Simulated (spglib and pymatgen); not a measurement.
Space group P2₁/c (No. 14); a = 6.847 Å, b = 6.914 Å, c = 6.737 Å, α = γ = 90.00°, β = 108.84°

| atom | site | symmetry | x | y | z |
|---|---|---|---|---|---|
| Y | 4e | 1 | 0.1911 | 0.8300 | 0.0626 |
| Si | 4e | 1 | 0.0907 | 0.0456 | 0.3692 |
| Si | 4e | 1 | 0.4943 | 0.1312 | 0.1271 |
| Mo | 4e | 1 | 0.2503 | 0.3379 | 0.2485 |
| Mo | 2d | -1 | 0.5000 | 0.0000 | 0.5000 |

Problem. Which lines does a powder of this crystal give with Ag Kα radiation (λ = 0.560885 Å)?

Solution. Simulated powder pattern, Ag Kα, λ = 0.560885 Å (kinematic, ideal powder, no thermal factors, no anomalous dispersion; the 30 strongest lines at most, above 1 %, up to 2θ = 30°):

| 2θ (°) | d (Å) | I/Imax (%) | hkl |
|---|---|---|---|
| 9.38 | 3.431 | 22 | (111) |
| 9.93 | 3.240 | 16 | (200) |
| 10.59 | 3.039 | 35 | (021) |
| 10.76 | 2.990 | 36 | (-1 1 2) |
| 11.66 | 2.762 | 25 | (-2 0 2) |
| 12.37 | 2.602 | 28 | (121) |
| 12.56 | 2.565 | 29 | (-2 1 2) |
| 13.36 | 2.411 | 28 | (211) |
| 13.37 | 2.409 | 100 | (-2 2 1) |
| 13.45 | 2.395 | 90 | (112) |
| 13.46 | 2.393 | 31 | (-1 2 2) |
| 13.62 | 2.364 | 48 | (220) |
| 14.87 | 2.168 | 61 | (031)+(-3 1 1) |
| 14.92 | 2.160 | 26 | (300) |
| 15.08 | 2.137 | 25 | (-3 0 2) |
| 15.09 | 2.136 | 67 | (-1 1 3) |
| 15.15 | 2.127 | 17 | (-1 3 1) |
| 19.35 | 1.668 | 15 | (041) |
| 19.80 | 1.631 | 13 | (-1 1 4)+(123) |
| 19.94 | 1.620 | 12 | (400) |
| 20.08 | 1.608 | 16 | (-1 3 3) |
| 21.02 | 1.537 | 13 | (-2 4 1) |
| 21.11 | 1.531 | 14 | (-4 2 1) |
| 21.13 | 1.530 | 14 | (312) |
| 21.47 | 1.505 | 19 | (-3 1 4) |
| 22.27 | 1.452 | 28 | (331) |
| 22.41 | 1.443 | 25 | (133) |
| 22.48 | 1.438 | 26 | (-3 3 3) |
| 27.09 | 1.198 | 13 | (-5 1 4)+(224) |
| 27.11 | 1.197 | 16 | (025)+(-2 4 4) |

Coordinates from mp-2932 of the Materials Project (computed, not measured). By spglib and pymatgen, symprec 0.01 Å.
